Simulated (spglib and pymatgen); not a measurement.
```cif
data_Ca2Ni2O14P4
_chemical_formula_sum 'Ca2 Ni2 P4 O14'
_space_group_name_H-M_alt 'P-1'
_space_group_IT_number 2
_space_group_name_Hall '-P 1'
_cell_length_a 6.45950
_cell_length_b 6.56031
_cell_length_c 6.69225
_cell_angle_alpha 66.305
_cell_angle_beta 87.339
_cell_angle_gamma 82.546
loop_
_atom_site_label
_atom_site_type_symbol
_atom_site_symmetry_multiplicity
_atom_site_Wyckoff_symbol
_atom_site_fract_x
_atom_site_fract_y
_atom_site_fract_z
_atom_site_occupancy
Ca1 Ca 2 i 0.85710 0.27100 0.17410 1
Ni1 Ni 2 i 0.35230 0.90020 0.22350 1
P1 P 2 i 0.14330 0.22850 0.75160 1
P2 P 2 i 0.37350 0.35750 0.33190 1
O1 O 2 i 0.22210 0.38970 0.52040 1
O2 O 2 i 0.02730 0.89920 0.27950 1
O3 O 2 i 0.58950 0.25370 0.43850 1
O4 O 2 i 0.37500 0.59890 0.16180 1
O5 O 2 i 0.06790 0.38390 0.86260 1
O6 O 2 i 0.33070 0.05020 0.86700 1
O7 O 2 i 0.27310 0.20540 0.25390 1
```

Problem. Do the factor-group analysis of the Γ-point phonons.

Solution. Point group -1, 22 atoms in the primitive cell, 66 modes. Γ = 33Ag + 33Au. Acoustic: 3Au. IR active: 30Au. Raman active: 33Ag. Silent: none. (Labels as in phonopy's character tables, standard setting.)

Coordinates from mp-19057 of the Materials Project (computed, not measured). Analysis: spglib and pymatgen, 0.01 Å.
